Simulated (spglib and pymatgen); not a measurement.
# NdSe2: a form to analyse

Space group P4/nmm, origin choice 1 (No. 129); a = b = 4.1567 Å, c = 8.5926 Å, α = β = γ = 90.00°

```tsv
atom	site	symmetry	x	y	z
Nd	2c	4mm	0.5000	0.0000	0.2738
Se	2a	-4m2	0.0000	0.0000	0.0000
Se	2c	4mm	0.0000	0.5000	0.3679
```

Task: Which lines does a powder of this crystal give with Cu Kα radiation (λ = 1.54184 Å)?

Result: Simulated powder pattern, Cu Kα, λ = 1.54184 Å (kinematic, ideal powder, no thermal factors, no anomalous dispersion; the 30 strongest lines at most, above 1 %, up to 2θ = 90°):

```
2θ (°)  d (Å)  I/Imax (%)    hkl
------  -----  ----------  -----
20.67   4.296         8.7  (002)
23.78   3.742          42  (101)
29.91   2.987         5.0  (102)
30.41   2.939          35  (110)
31.23   2.864          33  (003)
32.19   2.781          70  (111)
37.06   2.426         100  (112)
38.16   2.359          58  (103)
42.06   2.148         5.0  (004)
43.55   2.078          58  (200)
47.65   1.908         4.3  (104)
48.67   1.871         3.9  (202)
50.21   1.817          12  (211)
54.55   1.682          27  (203)
58.08   1.588          16  (105)
59.26   1.559          32  (213)
62.14   1.494         6.2  (204)
62.62   1.484         7.7  (115)
63.28   1.470          19  (220)
66.52   1.406         3.1  (214)
69.41   1.354          11  (106)
71.82   1.314         5.8  (310)
72.26   1.308          12  (223)
72.79   1.299          13  (311)
73.57   1.287         5.8  (116)
75.31   1.262          15  (215)
75.66   1.257          24  (312)
76.35   1.247         7.5  (303)
78.93   1.213         3.2  (224)
85.61   1.134          13  (216)
```

The structure is the DFT-relaxed one (GGA, GGA+U or r2SCAN) of Materials Project entry mp-1018817. Worked out with spglib and pymatgen to 0.01 Å.
